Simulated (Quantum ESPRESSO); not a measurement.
# Input and output of a self-consistent single point for MgSbF₅ (P1, 28 atoms in the cell) (Quantum ESPRESSO)

Method of the run: PBEsol, SSSP 1.1.2 efficiency (PBE) pseudopotentials (plane waves; Quantum ESPRESSO 7.5).

This input was run:

```fortran
&CONTROL
   calculation = 'scf',
   prefix = 'run',
   outdir = './work',
   pseudo_dir = './',
   tprnfor = .true.,
   tstress = .true.,
/
&SYSTEM
   ibrav = 0,
   nat = 28,
   ntyp = 3,
   ecutwfc = 40,
   ecutrho = 320,
   occupations = 'fixed',
   nbnd = 106,
   input_dft = 'pbesol',
/
&ELECTRONS
   conv_thr = 1.0d-9,
/
ATOMIC_SPECIES
Mg    24.3050  Mg.pbe-n-kjpaw_psl.0.3.0.UPF
Sb   121.7600  sb_pbe_v1.4.uspp.F.UPF
F     18.9984  f_pbe_v1.4.uspp.F.UPF
ATOMIC_POSITIONS {angstrom}
Mg   -0.243475405    0.342848674    5.544350551
Mg    1.917902309    9.831763063    1.333043093
Mg   -0.165016194    5.270804772    4.782059077
Mg    1.680912044    4.751136526    2.118632973
Sb    2.601776043    8.039763339    4.712806187
Sb   -0.961618278    2.212523544    2.287370130
Sb   -2.930837442    2.849364321    5.840031559
Sb    4.541342150    7.364409819    1.170924722
F     1.248659677    9.546460181    4.718517333
F     0.382967631    0.672836082    2.242483868
F    -1.602126776    4.407201699    5.795040570
F     3.185219039    5.799487071    1.412140381
F     1.528635195    6.073776161    3.737380023
F     0.274738780    4.047817111    3.258614171
F    -1.802224466    1.017633740    6.671485159
F     3.470137461    9.050504577    0.215285098
F     1.200913003    4.260398516    5.737196008
F     0.372330092    5.820753332    1.024187348
F    -1.597229123    9.339573465    4.565824449
F     3.149025896    0.789145781    2.357663316
F     0.981371892    1.578697601    6.603244636
F     0.779528880    8.624042446    0.333913576
F    -1.346350240    6.595078712    3.895120779
F     2.904896149    3.504943771    3.031041031
F     0.373387364    6.945428945    6.238799465
F     1.309401989    3.231202832    0.805516057
F    -0.684414394    1.689881066    4.426397064
F     2.428468508    8.455973001    2.886698430
K_POINTS {automatic}
3 2 2  0 0 0
CELL_PARAMETERS {angstrom}
   5.677150000     0.000000000     0.000000000
   0.000000000    10.150960000     0.000000000
  -4.034414000     0.000000000     6.981842000
```

Log, with long lists cut:

```
     file Mg.pbe-n-kjpaw_psl.0.3.0.UPF: wavefunction(s)  3S renormalized
     G-vector sticks info
     --------------------
     sticks:   dense  smooth     PW     G-vecs:    dense   smooth      PW
     Sum        5241    2623    723               262575    92843   13263

     bravais-lattice index     =            0
     lattice parameter (alat)  =      10.7283  a.u.
     unit-cell volume          =    2715.2142 (a.u.)^3
     number of atoms/cell      =           28
     number of atomic types    =            3
     number of electrons       =       208.00
     number of Kohn-Sham states=          106
     kinetic-energy cutoff     =      40.0000  Ry
     charge density cutoff     =     320.0000  Ry
     scf convergence threshold =      1.0E-09
     mixing beta               =       0.7000
     number of iterations used =            8  plain     mixing
     Exchange-correlation= PBESOL
                           (   1   4  10   8   0   0   0)

     crystal axes: (cart. coord. in units of alat)
               a(1) = (   1.000000   0.000000   0.000000 )
               a(2) = (   0.000000   1.788038   0.000000 )
               a(3) = (  -0.710641   0.000000   1.229815 )

     reciprocal axes: (cart. coord. in units 2 pi/alat)
               b(1) = (  1.000000 -0.000000  0.577844 )
               b(2) = (  0.000000  0.559272 -0.000000 )
               b(3) = (  0.000000  0.000000  0.813131 )

     ./Mg.pbe-n-kjpaw_psl.0.3.0.UPF
     Pseudo is Projector augmented-wave + core cor, Zval =  2.0
     Shape of augmentation charge: PSQ
     Using radial grid of 1129 points,  4 beta functions with:
     Q(r) pseudized with 0 coefficients

     ./sb_pbe_v1.4.uspp.F.UPF
     Pseudo is Ultrasoft + core correction, Zval = 15.0
     Using radial grid of  891 points,  6 beta functions with:
     Q(r) pseudized with  8 coefficients,  rinner =    1.350   1.350   1.350
   [... lines left out ...]
        25        F      tau(  25) = (   0.0657702   1.2234006   1.0989316  )
        26        F      tau(  26) = (   0.2306442   0.5691593   0.1418874  )
        27        F      tau(  27) = (  -0.1205560   0.2976636   0.7796865  )
        28        F      tau(  28) = (   0.4277619   1.4894750   0.5084767  )

     number of k points=     8
                       cart. coord. in units 2pi/alat
        k(    1) = (   0.0000000   0.0000000   0.0000000), wk =   0.1666667
        k(    2) = (   0.0000000   0.0000000  -0.4065653), wk =   0.1666667
        k(    3) = (   0.0000000  -0.2796361   0.0000000), wk =   0.1666667
        k(    4) = (   0.0000000  -0.2796361  -0.4065653), wk =   0.1666667
        k(    5) = (   0.3333333   0.0000000   0.1926146), wk =   0.3333333
        k(    6) = (   0.3333333   0.0000000  -0.2139508), wk =   0.3333333
        k(    7) = (   0.3333333  -0.2796361   0.1926146), wk =   0.3333333
        k(    8) = (   0.3333333  -0.2796361  -0.2139508), wk =   0.3333333

     Dense  grid:   262575 G-vectors     FFT dimensions: (  64, 120,  90)

     Smooth grid:    92843 G-vectors     FFT dimensions: (  45,  80,  64)

     Initial potential from superposition of free atoms

     starting charge     203.9962, renormalised to     208.0000
     Self-consistent Calculation

     iteration #  1     ecut=    40.00 Ry     beta= 0.70
     Davidson diagonalization with overlap
     ethr =  1.00E-02,  avg # of iterations =  2.0

     Threshold (ethr) on eigenvalues was too large:
     Diagonalizing with lowered threshold

     Davidson diagonalization with overlap
     ethr =  7.72E-04,  avg # of iterations =  1.0

     total energy              =   -1840.62179802 Ry
     estimated scf accuracy    <       1.54625779 Ry

     iteration #  2     ecut=    40.00 Ry     beta= 0.70
     Davidson diagonalization with overlap
     ethr =  7.43E-04,  avg # of iterations =  3.0

     total energy              =   -1840.96090210 Ry
     estimated scf accuracy    <       1.13891816 Ry

     iteration #  3     ecut=    40.00 Ry     beta= 0.70
     Davidson diagonalization with overlap
     ethr =  5.48E-04,  avg # of iterations =  2.0

     total energy              =   -1841.21673139 Ry
     estimated scf accuracy    <       0.02694670 Ry

   [... 8 blocks of this kind left out ...]

     iteration # 12     ecut=    40.00 Ry     beta= 0.70
     Davidson diagonalization with overlap
     ethr =  1.97E-12,  avg # of iterations =  4.6

     total energy              =   -1841.22534024 Ry
     estimated scf accuracy    <          2.4E-09 Ry

     iteration # 13     ecut=    40.00 Ry     beta= 0.70
     Davidson diagonalization with overlap
     ethr =  1.16E-12,  avg # of iterations =  3.4
     End of self-consistent calculation

          k = 0.0000 0.0000 0.0000 ( 11587 PWs)   bands (ev):

   -25.7454 -25.7371 -25.6946 -25.6767 -25.6459 -25.2754 -25.2343 -25.1416
   -25.1339 -25.1238 -25.0986 -25.0920 -25.0301 -24.9871 -24.9513 -24.9470
   -24.8180 -24.6691 -24.6358 -24.5934 -20.1509 -19.9665 -19.5285 -19.3861
   -19.1604 -19.0703 -19.0236 -18.9315 -18.8594 -18.7886 -18.7020 -18.5847
   -18.5051 -18.4660 -18.2148 -18.0182 -17.9420 -17.8832 -17.4548 -17.2273
    -5.8297  -5.6899  -5.6069  -5.2559  -2.7046  -2.5694  -2.3468  -2.2986
    -2.2339  -2.1925  -1.9476  -1.8661  -1.8048  -1.6870  -1.6163  -1.4312
    -1.3629  -1.1908  -1.1001  -1.0174  -0.8957  -0.8695  -0.7531  -0.6961
    -0.6552  -0.6018  -0.5094  -0.4202  -0.3407  -0.2688  -0.2025  -0.1469
    -0.1240  -0.0428   0.0603   0.0779   0.1266   0.1529   0.2040   0.2907
     0.3184   0.3831   0.4375   0.4844   0.5086   0.5688   0.6045   0.6413
     0.6827   0.8052   0.8207   0.9039   1.0053   1.0982   1.1618   1.2513
     1.2799   1.3922   1.4336   1.6398   2.0108   2.2408   2.5199   3.0091
     6.9505   7.4045

          k = 0.0000 0.0000-0.4066 ( 11580 PWs)   bands (ev):

   -25.7454 -25.7370 -25.6945 -25.6767 -25.6458 -25.2754 -25.2343 -25.1416
   -25.1339 -25.1237 -25.0986 -25.0921 -25.0300 -24.9866 -24.9517 -24.9469
   -24.8180 -24.6691 -24.6358 -24.5934 -20.1418 -19.9589 -19.5224 -19.4042
   -19.1910 -19.0851 -19.0238 -18.9076 -18.8791 -18.7596 -18.7219 -18.5721
   -18.4924 -18.4707 -18.2144 -18.0168 -17.9406 -17.8824 -17.4508 -17.2270
    -5.8058  -5.6612  -5.5764  -5.2994  -2.6274  -2.5943  -2.4088  -2.3043
    -2.2755  -2.2171  -2.1056  -2.0257  -1.8625  -1.7575  -1.5000  -1.4184
    -1.1612  -1.0975  -1.0273  -0.9277  -0.8864  -0.8266  -0.7465  -0.7296
    -0.6592  -0.5888  -0.5166  -0.4567  -0.4055  -0.2902  -0.2203  -0.1355
    -0.0867  -0.0648  -0.0075   0.0629   0.0945   0.1348   0.1631   0.3010
     0.3227   0.3779   0.4108   0.4662   0.4883   0.5232   0.5961   0.6659
     0.7398   0.7838   0.8880   0.9104   0.9568   1.0408   1.1241   1.2146
     1.2907   1.4166   1.6185   1.9339   2.0162   2.2744   2.5058   2.8814
     6.8870   7.6288
   [... lines left out ...]
     highest occupied, lowest unoccupied level (ev):     3.1088    6.8000
!    total energy              =   -1841.22534024 Ry
   [... lines left out ...]

     convergence has been achieved in  13 iterations

     Forces acting on atoms (cartesian axes, Ry/au):

     atom    1 type  1   force =     0.00349369   -0.04917994    0.05828978
     atom    2 type  1   force =     0.00033940    0.00883861   -0.01668713
     atom    3 type  1   force =     0.02240851    0.03337241   -0.01875822
     atom    4 type  1   force =     0.00578071    0.03759301    0.01774881
     atom    5 type  2   force =     0.01512796   -0.10145243    0.08205458
     atom    6 type  2   force =    -0.03262319   -0.00412218    0.03925519
   [... 17 lines left out ...]
     atom   24 type  3   force =     0.03104857   -0.02017994   -0.00181665
     atom   25 type  3   force =    -0.00898973   -0.02229635   -0.02209390
     atom   26 type  3   force =    -0.00908492    0.00304406    0.01335187
     atom   27 type  3   force =    -0.02282196    0.06609192   -0.08920876
     atom   28 type  3   force =    -0.01242610    0.01848193   -0.11983174

     Total force =     0.280513     Total SCF correction =     0.000027

          total   stress  (Ry/bohr**3)                   (kbar)     P=      -12.35
  -0.00014872   0.00001412   0.00002893          -21.88        2.08        4.26
   0.00001412  -0.00010528  -0.00003287            2.08      -15.49       -4.83
   0.00002893  -0.00003287   0.00000207            4.26       -4.83        0.30

   JOB DONE.
```

The run converged in 13 iterations.

The starting cell comes from a database of computed structures (which also holds hypothetical and non-ambient phases and stackings), without a prior relaxation at this level. Its atoms were displaced at random from the sites of space group no. 14. Spin-orbit coupling is off. Forces in this geometry exceed 1 eV/Å.

Cost on one core of a shared machine: roughly 3 min.
